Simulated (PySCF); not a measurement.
Gas-phase reaction: GeF3 + H = GeHF3

Computed with PySCF (xtb for GFN2) and rigid-rotor harmonic-oscillator thermochemistry at 1 bar. † marks an energy on the PBE0/def2-TZVP geometry and frequencies; other levels use their own. CCSD(T) freezes the core. Open shells (unrestricted): GeF3 (multiplicity 2), H (multiplicity 2); the rest are closed-shell singlets. GFN2 has no spin-polarisation term. B3LYP is the form with VWN-RPA correlation. Ge: all electrons, no relativistic terms. GeF3, GeHF3: computed as isolated molecules; such fragments, hydroxides, amides, oligomers or adducts are transient or little studied in the gas. CCSD(T) isn't extrapolated to the basis-set limit; its ΔH°(298 K) is -363.3 kJ in def2-SVP and -371.9 kJ in def2-TZVPP. The harmonic model lacks anharmonicity and excited electronic states, which grow with temperature; levels with a mode under 35 cm⁻¹ are left out.

ΔH° and ΔS° at 298 K: B3LYP/def2-TZVP† -351 kJ, -120 J/K; BLYP/def2-TZVP† -334 kJ, -120 J/K; CCSD(T)/def2-SVP† -363 kJ, -120 J/K; CCSD(T)/def2-TZVPP† -372 kJ, -120 J/K; GFN2-xTB -337 kJ, -134 J/K.

**Question.** With the heat capacities included, give log10 K (1 bar) at 1000, 1600, 1800, 2000, 2500 K from B3LYP/def2-TZVP†, BLYP/def2-TZVP†, CCSD(T)/def2-SVP†, CCSD(T)/def2-TZVPP†, GFN2-xTB.

**Answer.** 
```json
[
 {"T (K)": "1000", "B3LYP/def2-TZVP†": "11.8", "BLYP/def2-TZVP†": "10.9", "CCSD(T)/def2-SVP†": "12.4", "CCSD(T)/def2-TZVPP†": "12.9", "GFN2-xTB": "10.4"},
 {"T (K)": "1600", "B3LYP/def2-TZVP†": "4.8", "BLYP/def2-TZVP†": "4.3", "CCSD(T)/def2-SVP†": "5.2", "CCSD(T)/def2-TZVPP†": "5.5", "GFN2-xTB": "3.7"},
 {"T (K)": "1800", "B3LYP/def2-TZVP†": "3.5", "BLYP/def2-TZVP†": "3.0", "CCSD(T)/def2-SVP†": "3.9", "CCSD(T)/def2-TZVPP†": "4.1", "GFN2-xTB": "2.4"},
 {"T (K)": "2000", "B3LYP/def2-TZVP†": "2.5", "BLYP/def2-TZVP†": "2.1", "CCSD(T)/def2-SVP†": "2.8", "CCSD(T)/def2-TZVPP†": "3.1", "GFN2-xTB": "1.4"},
 {"T (K)": "2500", "B3LYP/def2-TZVP†": "0.7", "BLYP/def2-TZVP†": "0.3", "CCSD(T)/def2-SVP†": "0.9", "CCSD(T)/def2-TZVPP†": "1.1", "GFN2-xTB": "-0.3"}
]
```
